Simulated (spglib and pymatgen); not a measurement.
Space group P4/mmm (No. 123); a = b = 4.1982 Å, c = 11.0535 Å, α = β = γ = 90.00°

| atom | site | symmetry | x | y | z |
|---|---|---|---|---|---|
| Tb | 2g | 4mm | 0.0000 | 0.0000 | 0.3050 |
| Ga | 4i | 2mm. | 0.0000 | 0.5000 | 0.1147 |
| Ga | 2e | mmm. | 0.0000 | 0.5000 | 0.5000 |
| Ga | 2h | 4mm | 0.5000 | 0.5000 | 0.3048 |
| Co | 1a | 4/mmm | 0.0000 | 0.0000 | 0.0000 |

In the conventional cell, repeated periodically, the Ga atom at (0.5000, 0.5000, 0.3048) of the first cell is replaced by Sc; no atom relaxes.

Task: Give the symmetry of the changed crystal and its independent sites.

Result: Tetragonal, point group 4mm (order 8, from 16), Pearson symbol tP11. Geometry alone; nothing is said of energy. Sites in one of the equivalent settings:

Space group P4mm (No. 99); a = 4.198 Å, b = 4.198 Å, c = 11.053 Å, α = 90.00°, β = 90.00°, γ = 90.00°

| atom | site | symmetry | x | y | z |
|---|---|---|---|---|---|
| Tb | 1a | 4mm | 0.0000 | 0.0000 | 0.6950 |
| Tb | 1a | 4mm | 0.0000 | 0.0000 | 0.3050 |
| Ga | 2c | 2mm. | 0.0000 | 0.5000 | 0.8853 |
| Ga | 2c | 2mm. | 0.0000 | 0.5000 | 0.1147 |
| Ga | 2c | 2mm. | 0.0000 | 0.5000 | 0.5000 |
| Ga | 1b | 4mm | 0.5000 | 0.5000 | 0.6952 |
| Sc | 1b | 4mm | 0.5000 | 0.5000 | 0.3048 |
| Co | 1a | 4mm | 0.0000 | 0.0000 | 0.0000 |

Structure: Materials Project mp-1095624, relaxed with DFT. Analysis: spglib and pymatgen, 0.01 Å.
